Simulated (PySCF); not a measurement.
Gas-phase reaction: InCl3.NH3 → InCl2 + N + Cl + 3 H

Computed with PySCF and rigid-rotor harmonic-oscillator thermochemistry at 1 bar. † marks an energy on the PBE0/def2-TZVP geometry and frequencies; other levels use their own. MP2 freezes the core. Open shells (unrestricted): InCl2 (multiplicity 2), N (multiplicity 4), Cl (multiplicity 2), H (multiplicity 2); the rest are closed-shell singlets. Spin-orbit splitting is ignored; it lowers the true energy and changes the entropy of Cl. B3LYP is the form with VWN-RPA correlation. In: scalar-relativistic def2 core potential, no spin-orbit coupling. Adducts (InCl3.NH3) have no counterpoise correction, and HF, PBE, BLYP, B3LYP and PBE0 lack dispersion. InCl3.NH3, InCl2: computed as isolated molecules; such fragments, hydroxides, amides, oligomers or adducts are transient or little studied in the gas. MP2 isn't extrapolated to the basis-set limit.

r2SCAN/def2-TZVP† gives ΔH°(298 K) = 1619 kJ.

Q: What do MP2/def2-TZVPP†, B3LYP/def2-TZVP†, PBE0/def2-TZVP give?

A: MP2/def2-TZVPP†: 1630 kJ; B3LYP/def2-TZVP†: 1601 kJ; PBE0/def2-TZVP: 1612 kJ. For scale, ΔH°(298 K) is 1619 kJ at this level, 1657 kJ at ωB97M-V/def2-TZVP†, and runs from 1128 to 1863 kJ over the 16 levels computed.
